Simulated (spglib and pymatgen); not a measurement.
Total pair distribution g(r) of the ideal crystal, all pairs weighted alike, broadened by a Gaussian of σ = 0.08 Å:

```
r (Å) | g(r)
      2.7 |  0.00
      2.8 |  0.06
      2.9 | ###### 1.00
      3.0 | ######################## 3.92
      3.1 | ############################## 5.00
      3.2 | ######################### 4.15
      3.3 | ########### 1.91
      3.4 | ####### 1.17
      3.5 | ###### 1.04
      3.6 | ##### 0.88
      3.7 | ####### 1.24
      3.8 | ######## 1.31
      3.9 | ##### 0.91
      4.0 | #### 0.61
      4.1 | ### 0.50
      4.2 | ## 0.34
      4.3 | # 0.17
      4.4 |  0.03
      4.5 |  0.01
      4.6 |  0.08
      4.7 | # 0.14
      4.8 |  0.07
      4.9 | ## 0.27
      5.0 | ####### 1.15
      5.1 | ############## 2.41
      5.2 | ################## 3.07
      5.3 | ########### 1.87
      5.4 | #### 0.60
      5.5 | ## 0.34
      5.6 | ##### 0.77
      5.7 | ###### 1.03
      5.8 | ###### 1.08
      5.9 | ######## 1.34
      6.0 | ########### 1.86
```

Q: To which candidate does the pair distribution belong?
A. SrMg2, Fd-3m, origin choice 1 (No. 227), a = b = c = 9.0895 Å, α = β = γ = 90.00°
B. BaSr3, I4/mmm (No. 139), a = b = 6.2132 Å, c = 12.3094 Å, α = β = γ = 90.00°
C. Sr2Mg17, P6₃/mmc (No. 194), a = b = 10.4661 Å, c = 10.2711 Å, α = β = 90.00°, γ = 120.00°
D. SrMg2, R-3m, hexagonal axes (No. 166), a = b = 6.3583 Å, c = 16.1324 Å, α = β = 90.00°, γ = 120.00°

A: C, Sr2Mg17, P6₃/mmc (No. 194), a = b = 10.4661 Å, c = 10.2711 Å, α = β = 90.00°, γ = 120.00°

Other candidates: SrMg2, DFT-relaxed, Materials Project mp-1187198; BaSr3, DFT-relaxed, Materials Project mp-1183335; SrMg2, DFT-relaxed, Materials Project mp-1094310.

The structure is the DFT-relaxed one (GGA, GGA+U or r2SCAN) of Materials Project entry mp-1116. Analysis: spglib and pymatgen, 0.01 Å.
